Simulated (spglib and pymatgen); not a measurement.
**Tb₃Te₃N in P2₁/c**

```cif
data_N4Tb12Te12
_chemical_formula_sum 'Tb12 Te12 N4'
_space_group_name_H-M_alt 'P21/c'
_space_group_IT_number 14
_space_group_name_Hall '-P 2ybc'
_cell_length_a 8.14356
_cell_length_b 12.02757
_cell_length_c 8.67489
_cell_angle_alpha 90.000
_cell_angle_beta 108.862
_cell_angle_gamma 90.000
loop_
_atom_site_label
_atom_site_type_symbol
_atom_site_symmetry_multiplicity
_atom_site_Wyckoff_symbol
_atom_site_fract_x
_atom_site_fract_y
_atom_site_fract_z
_atom_site_occupancy
Tb1 Tb 4 e 0.60214 0.47663 0.36174 1
Tb2 Tb 4 e 0.16160 0.58859 0.20501 1
Tb3 Tb 4 e 0.23189 0.29192 0.34508 1
Te1 Te 4 e 0.22233 0.02108 0.41426 1
Te2 Te 4 e 0.50583 0.23304 0.18692 1
Te3 Te 4 e 0.95300 0.19121 0.01676 1
N1 N 4 e 0.32712 0.46561 0.37659 1
```

Q: Decompose the zone-centre vibrations into irreducible representations and say which are IR or Raman active.

A: Point group 2/m, 28 atoms in the primitive cell, 84 modes. Γ = 21Ag + 21Bg + 21Au + 21Bu. Acoustic: Au + 2Bu. IR active: 20Au + 19Bu. Raman active: 21Ag + 21Bg. Silent: none. (Labels as in phonopy's character tables, standard setting.)

Q: State what symmetry allows for the dielectric, piezoelectric and elastic tensors.

A: 
| Item | Value |
|---|---|
| Point group | 2/m |
| Centre of inversion | yes |
| Chiral (Sohncke) group | no |
| Spontaneous polarisation | forbidden |
| Dielectric tensor | 4 independent; non-zero ε11, ε22, ε33, ε13 |
| Piezoelectric tensor | all zero |
| Elastic tensor | 13 independent; non-zero C11, C12, C13, C15, C22, C23, C25, C33, C35, C44, C46, C55, C66 |

(Cartesian frame: b along y, a along x; Voigt indices.)

The structure is the DFT-relaxed one (GGA, GGA+U or r2SCAN) of Materials Project entry mp-1192600. (spglib and pymatgen; tolerance 0.01 Å.)
